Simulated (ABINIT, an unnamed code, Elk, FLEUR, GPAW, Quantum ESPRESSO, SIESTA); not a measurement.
## TiIn (P4/mmm, 2 atoms in the cell) computed with different codes at matched settings

Self-consistent single point, at a second geometry (lattice scaled by 0.98). First geometry:

```
TiIn
1.0
    2.96351     0.00000     0.00000
    0.00000     2.96351     0.00000
    0.00000     0.00000     4.23930
Ti In
1 1
Direct
  0.50000   0.50000   0.50000
  0.00000   0.00000   0.00000
```

Shared settings, as the unnamed code writes them: kpoints.mp_grid.grid = 15 15 10; scf.occupations.method = fermi_dirac; scf.occupations.width = 0.0073 Ry. Potentials and cutoffs stand in the table.

```json
[
 {"code": "FLEUR", "model": "PBEsol, all-electron FLAPW (FLEUR), scalar-relativistic valence", "ΔF from the first geometry (meV/atom)": "16.7", "pressure (GPa)": "–", "cutoff": "Kmax 4.5 1/bohr"},
 {"code": "ABINIT", "model": "PBEsol, norm-conserving pseudopotentials (PseudoDojo nc-sr-04 PBEsol standard)", "ΔF from the first geometry (meV/atom)": "18.0", "pressure (GPa)": "6.45", "cutoff": "42 Ha"},
 {"code": "Quantum ESPRESSO", "model": "PBEsol, GBRV 1.5 ultrasoft (PBESOL) pseudopotentials", "ΔF from the first geometry (meV/atom)": "15.8", "pressure (GPa)": "5.97", "cutoff": "50 Ry"},
 {"code": "GPAW", "model": "PBEsol, GPAW PAW datasets PBEsol (made by gpaw-setup)", "ΔF from the first geometry (meV/atom)": "15.7", "pressure (GPa)": "5.99", "cutoff": "850 eV"},
 {"code": "SIESTA", "model": "GGA PBEsol, numerical atomic orbitals DZP, PseudoDojo PBEsol standard norm-conserving potentials (rewritten from UPF to PSML)", "ΔF from the first geometry (meV/atom)": "17.3", "pressure (GPa)": "6.56", "cutoff": "grid 300 Ry"},
 {"code": "Elk", "model": "PBEsol, all-electron FP-LAPW, Elk's shipped species files, APW+lo basis with extra local orbitals", "ΔF from the first geometry (meV/atom)": "17.0", "pressure (GPa)": "–", "cutoff": "rgkmax 8"},
 {"code": "unnamed code", "model": "PBEsol, default PAW files made with PBE", "ΔF from the first geometry (meV/atom)": "16.4", "pressure (GPa)": "6.16", "cutoff": "default"}
]
```

A dash marks a value that a program does not give, or that is left out as unsure.

On the unnamed code's run: spin polarisation is off.

The spread over the programs that give each value: ΔF from the first geometry within 2.3 meV/atom; pressure within 0.59 GPa.

SIESTA uses small atom-centred bases, whose incompleteness enters pressures, forces and empty levels differently from a plane-wave cutoff. FLEUR and Elk treat all electrons, but the usual bases taken here (sphere radii, linearisation, local orbitals, empty states) were not tested for convergence, so the values are no reference for the others. The unnamed code's pressure is given at a fixed set of plane waves, as the other plane-wave codes print theirs; with its correction for the finite basis it is 6.20 GPa.

The starting cell comes from a database of computed structures (which also holds hypothetical and non-ambient phases and stackings), without a prior relaxation at this level. Its lattice was rescaled by a random factor within 2.5 % of one. For this run, on top of that: lattice scaled by 0.98.

Keys are those of the unnamed code.
